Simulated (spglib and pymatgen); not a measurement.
The cell below is in an arbitrary setting: basis, origin, orientation and order of atoms are not standard.

```
GdGa3Os
1.0
   -6.42089    -6.42089     0.00000
    0.00000     6.42089     6.42089
   -6.42089     0.00000     0.00000
Ga Gd Os
9 3 3
Direct
  0.67522   0.82931   0.78232
  0.25994   0.82931   0.61288
  0.25994   0.82931   0.19760
  0.25994   0.41403   0.61288
  0.84466   0.41403   0.02816
  0.84466   0.41403   0.61288
  0.25994   0.12167   0.90524
  0.67522   0.82931   0.19760
  0.25994   0.41403   0.19760
  0.75994   0.12167   0.40524
  0.25994   0.12167   0.40524
  0.75994   0.62167   0.40524
  0.25994   0.62167   0.90524
  0.75994   0.12167   0.90524
  0.75994   0.62167   0.90524
```

### Question
Find the space group, the conventional cell and the occupied Wyckoff positions.

### Answer
Cubic, point group m-3m, Pearson symbol cP15; the primitive cell holds 15 atoms. Sites, in one of the equivalent choices of origin:

Space group Pm-3m (No. 221); a = 6.421 Å, b = 6.421 Å, c = 6.421 Å, α = 90.00°, β = 90.00°, γ = 90.00°

```json
[
 {"atom": "Gd", "site": "3c", "symmetry": "4/mm.m", "x": "0.0000", "y": "0.5000", "z": "0.5000"},
 {"atom": "Ga", "site": "8g", "symmetry": ".3m", "x": "0.2076", "y": "0.2076", "z": "0.2076"},
 {"atom": "Ga", "site": "1b", "symmetry": "m-3m", "x": "0.5000", "y": "0.5000", "z": "0.5000"},
 {"atom": "Os", "site": "3d", "symmetry": "4/mm.m", "x": "0.0000", "y": "0.0000", "z": "0.5000"}
]
```

Coordinates from mp-1212456 of the Materials Project (computed, not measured). (spglib and pymatgen; tolerance 0.01 Å.)
